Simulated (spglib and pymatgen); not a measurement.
LaMg₃: a form to analyse

A powder of LaMg3 is tetragonal.

Simulated powder pattern, Cu Kα, λ = 1.54184 Å (kinematic, ideal powder, no thermal factors, no anomalous dispersion; the 18 strongest lines at most, above 1 %, up to 2θ = 90°):

```tsv
2θ (°)	I/Imax (%)
20.55	93
23.40	34
24.49	15
33.33	53
34.13	100
39.48	35
40.85	16
41.79	15
47.86	19
50.19	8.2
52.60	7.5
53.70	14
60.08	38
61.60	17
63.71	8.5
71.87	11
79.78	8.1
80.23	8.0
```

**Question.** Assign Miller indices and find the cell.

**Answer.** Centring I, a = 5.376 Å, b = 5.376 Å, c = 7.270 Å, α = 90.00°, β = 90.00°, γ = 90.00°. Lines: 20.55° (101), 23.40° (110), 24.49° (002), 33.33° (200), 34.13° (112), 39.48° (211), 40.85° (103), 41.79° (202), 47.86° (220), 50.19° (004), 52.60° (301), 53.70° (213), 60.08° (312), 61.60° (204), 63.71° (321), 71.87° (224), 79.78° (420), 80.23° (332). The structure behind the pattern has space group I4/mmm (No. 139); the lines alone need not fix it.

Structure: Materials Project mp-1094174, relaxed with DFT. Analysis: spglib and pymatgen, 0.01 Å.
